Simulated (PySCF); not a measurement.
Gas-phase reaction: 3 CH3SiH2 + 2 SiH4 ⇌ 5 SiH3 + C3H8

Energies from PySCF, thermal terms from the rigid-rotor harmonic-oscillator model, ideal gas at 1 bar. † marks an energy on the PBE0/def2-TZVP geometry and frequencies; other levels use their own. 6-31G* has spherical d functions here. Open shells (unrestricted): CH3SiH2 (multiplicity 2), SiH3 (multiplicity 2); the rest are closed-shell singlets. B3LYP is the form with VWN-RPA correlation. CH3SiH2: computed as isolated molecules; such fragments, hydroxides, amides, oligomers or adducts are transient or little studied in the gas. The harmonic model lacks anharmonicity and excited electronic states, which grow with temperature; levels with a mode under 35 cm⁻¹ are left out. Internal rotation in CH3SiH2, C3H8 is treated as a harmonic vibration of one conformer, which makes the entropy rough.

ΔH° and ΔS° at 298 K: B3LYP/6-31G* 349 kJ, 139 J/K; B3LYP/def2-TZVP† 368 kJ, 140 J/K; BLYP/def2-TZVP† 360 kJ, 140 J/K.

With the heat capacities included, give log10 K (1 bar) at 500, 1000, 1600, 1800, 2500 K from B3LYP/6-31G*, B3LYP/def2-TZVP†, BLYP/def2-TZVP†.


```json
[
 {"T (K)": "500", "B3LYP/6-31G*": "-29.2", "B3LYP/def2-TZVP†": "-31.2", "BLYP/def2-TZVP†": "-30.3"},
 {"T (K)": "1000", "B3LYP/6-31G*": "-11.2", "B3LYP/def2-TZVP†": "-12.2", "BLYP/def2-TZVP†": "-11.7"},
 {"T (K)": "1600", "B3LYP/6-31G*": "-4.6", "B3LYP/def2-TZVP†": "-5.2", "BLYP/def2-TZVP†": "-5.0"},
 {"T (K)": "1800", "B3LYP/6-31G*": "-3.4", "B3LYP/def2-TZVP†": "-4.0", "BLYP/def2-TZVP†": "-3.7"},
 {"T (K)": "2500", "B3LYP/6-31G*": "-0.8", "B3LYP/def2-TZVP†": "-1.2", "BLYP/def2-TZVP†": "-1.0"}
]
```
